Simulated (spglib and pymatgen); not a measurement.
# Sc₅Ge₃: one structure

```
CELL_PARAMETERS angstrom
      7.94301     0.00000     0.00000
     -3.97150     6.87885     0.00000
      0.00000     0.00000     5.91241
ATOMIC_POSITIONS crystal
  Sc 0.33333 0.66667 0.00000
  Sc 0.66667 0.33333 0.00000
  Sc 0.66667 0.33333 0.50000
  Sc 0.33333 0.66667 0.50000
  Sc 0.24083 0.00000 0.25000
  Sc 0.75917 0.00000 0.75000
  Sc 0.24083 0.24083 0.75000
  Sc 0.75917 0.75917 0.25000
  Sc 0.00000 0.24083 0.25000
  Sc 0.00000 0.75917 0.75000
  Ge 0.60665 0.00000 0.25000
  Ge 0.39335 0.00000 0.75000
  Ge 0.60665 0.60665 0.75000
  Ge 0.39335 0.39335 0.25000
  Ge 0.00000 0.60665 0.25000
  Ge 0.00000 0.39335 0.75000
```

Question: Convert this structure to an XYZ file.

Answer: 
```xyz
16
Lattice="7.9430 0.0000 0.0000 -3.9715 6.8788 0.0000 0.0000 0.0000 5.9124" Properties=species:S:1:pos:R:3 pbc="T T T"
Sc     0.0000     4.5859     0.0000
Sc     3.9715     2.2929     0.0000
Sc     3.9715     2.2929     2.9562
Sc     0.0000     4.5859     2.9562
Sc     1.9129     0.0000     1.4781
Sc     6.0301     0.0000     4.4343
Sc     0.9565     1.6566     4.4343
Sc     3.0150     5.2222     1.4781
Sc    -0.9565     1.6566     1.4781
Sc    -3.0150     5.2222     4.4343
Ge     4.8186     0.0000     1.4781
Ge     3.1244     0.0000     4.4343
Ge     2.4093     4.1731     4.4343
Ge     1.5622     2.7058     1.4781
Ge    -2.4093     4.1731     1.4781
Ge    -1.5622     2.7058     4.4343
```

Structure: Materials Project mp-17190, relaxed with DFT. Worked out with spglib and pymatgen to 0.01 Å.
